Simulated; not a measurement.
Unnamed-code run on BaTe (Fm-3m, 2 atoms in the cell): self-consistent single point.

Method of the run: HSE06, harder PAW files (source: dft) made with PBE (plane waves; the unnamed code).

```yaml
crystal:
  lattice:
    - [0.00000, 3.46941, 3.46941]
    - [3.46941, 0.00000, 3.46941]
    - [3.46941, 3.46941, 0.00000]
  atoms:
    - { symbol: Ba, position: [0.00000, 0.00000, 0.00000] }
    - { symbol: Te, position: [0.50000, 0.50000, 0.50000] }
```

Reference input (self-consistent single point, DFT, HSE06, plane waves, default PAW files made with PBE): basis.ecutwfc = 420 eV; kpoints.mp_grid.grid = 4 4 4; hamiltonian.xc = hse06; hamiltonian.pseudopotentials = {kind: paw} (the program's default PAW files); scf.occupations.method = fixed. This run's input differs from it in these lines:

Input for the unnamed code:
```diff
@@ -9,4 +9,2 @@
     - { symbol: Te, position_ang: [3.469413, 3.469413, 3.469413] }
-basis:
-  ecutwfc: 420.0 eV
 kpoints:
@@ -18,2 +16,3 @@
     kind: paw
+    source: dft
 scf:
```

The program printed (abridged):

```
   [... inner SCF lines left out ...]
SCF 1 stopped early in 4 iterations: F = -12920.445712 eV  dr2 = 8.64e-5
Functional: x = pbe(κ = 0.804, μ = 0.2195149727645171) + 0.25 (exact − pbe) at short range (hse, ω = 0.20786987370883472 Å⁻¹), c = pbe(β = 0.06672455060314922); HSE06 as pw.x's `hse` composes it (authors' and Libxc's form: `xc: wpbeh`)
Exchange kernel: α = 0.2500, screened, ω = 0.2079 Å⁻¹, Wigner–Seitz truncation, v(0) = 1043.4149 eV·Å³, q-mesh 4×4×4, nearest image of the exchange supercell L = 19.63 Å, pair-density grid 24×24×24, without the augmentation charges, whose exchange [...]
SCF 2 stopped early in 5 iterations: F = -12930.100093 eV  dr2 = 2.19e-6
hybrid outer 1: dexx = +5.028e-3 eV, tail = 9.52e-6 eV
Exchange kernel: α = 0.2500, screened, ω = 0.2079 Å⁻¹, Wigner–Seitz truncation, v(0) = 1043.4149 eV·Å³, q-mesh 4×4×4, nearest image of the exchange supercell L = 19.63 Å, pair-density grid 24×24×24, without the augmentation charges, whose exchange [...]
SCF 3 converged in 3 iterations: F = -12930.100109 eV  dr2 = 1.82e-9
hybrid outer 2: dexx = +8.069e-8 eV, tail = 4.22e-9 eV, Δε = 2.12e-3 eV (about 7.25e-5 eV left of the loop's levels)
hybrid SCF converged: 2 outer / 8 inner (+4 warm-up), last move |dexx| = 8.07e-8 eV, tail = 4.22e-9 eV
Stability not checked (fock_operator)
Free energy (F): -12930.100109 eV
Frozen-core exchange: fock
Internal energy: -12930.100109 eV  (E = F + TS)
E sigma→0 (E₀):  -12930.100109 eV
Fermi energy:    6.505474 eV
--- Forces (eV/Å), atoms counted from 1 ---
  atom   1  Ba    -0.00000000     0.00000000     0.00000000
  atom   2  Te     0.00000000    -0.00000000     0.00000000
--- Stress (GPa, compression-positive) ---
        1.550464       0.000000       0.000000
       -0.000000       1.550464       0.000000
       -0.000000      -0.000000       1.550464
  P = ⅓ Tr σ = 1.5505 GPa (15.505 kbar)
  The stress holds the Pulay correction. Without it, at fixed plane waves, as pw.x and ABINIT print it: P = 1.5110 GPa
```

The run converged, with 12 iterations in all over 3 SCF loops. Against the reference run the pressure moves little (1.56 to 1.55 GPa) and the gap on the mesh stays at 2.231 eV. The full log also holds: “WARN basis.ecutwfc = 640 eV, the default”.

The starting cell comes from a database of computed structures (which also holds hypothetical and non-ambient phases and stackings), without a prior relaxation at this level. Its lattice was rescaled by a random factor within 2.5 % of one. Spin-orbit coupling is off. The unnamed code's pressure includes its estimate of the finite-basis (Pulay) stress.

Cost on one core of a shared machine: roughly 2 min.
